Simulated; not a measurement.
The pair A = AsH3 (SMILES [AsH3]) (first 4 atoms), B = CH3I (SMILES CI); geometry from B3LYP-D3(BJ)/def2-TZVP.
(charge 0, multiplicity 1):
```tsv
atom	x (Å)	y (Å)	z (Å)
As	-0.0125	-0.1461	0.3955
H	-0.2842	-0.2280	-1.1048
H	-1.4830	0.0747	0.7195
H	-0.1310	-1.6535	0.5688
C	1.7875	0.9581	3.7924
I	0.1682	-0.3557	4.3419
H	1.7680	1.0469	2.7120
H	1.6082	1.9106	4.2775
H	2.7060	0.5007	4.1416
```

Cores are frozen in the correlated methods. Filled d and f shells under p-block atoms count as core.

Run with an electronic-structure code. Values without a source in brackets are computed. In def2 rows elements past Kr take small-core potentials, without spin–orbit coupling.

Total energies (hartree), monomers frozen at their geometry in the pair:

```json
[
 {"structure": "AB", "HF/def2-SVPD": "-2571.8878253", "PBE/def2-TZVPPD": "-2574.8819964", "CCSD(T)/def2-SVPD": "-2572.3548409"},
 {"structure": "A in the pair's basis", "HF/def2-SVPD": "-2235.6526830", "PBE/def2-TZVPPD": "-2237.3180352", "CCSD(T)/def2-SVPD": "-2235.8170615"},
 {"structure": "B in the pair's basis", "HF/def2-SVPD": "-336.2362629", "PBE/def2-TZVPPD": "-337.5622925", "CCSD(T)/def2-SVPD": "-336.5357412"},
 {"structure": "A", "HF/def2-SVPD": "-2235.6522775", "PBE/def2-TZVPPD": "-2237.3178443", "CCSD(T)/def2-SVPD": "-2235.8160342"},
 {"structure": "B", "HF/def2-SVPD": "-336.2360836", "PBE/def2-TZVPPD": "-337.5622713", "CCSD(T)/def2-SVPD": "-336.5347132"}
]
```

Task: Work out the interaction energy without and with the counterpoise correction, and the superposition error, for each level.

Result: 
E(AB) − E(A) − E(B), times 627.509 kcal/mol, with the monomers in their own basis and then in the pair's basis:
- HF/def2-SVPD: 0.34 uncorrected, 0.70 corrected; the monomers gain 0.37 kcal/mol from borrowed functions
- PBE/def2-TZVPPD: -1.18 uncorrected, -1.05 corrected; the monomers gain 0.13 kcal/mol from borrowed functions
- CCSD(T)/def2-SVPD: -2.57 uncorrected, -1.28 corrected; the monomers gain 1.29 kcal/mol from borrowed functions
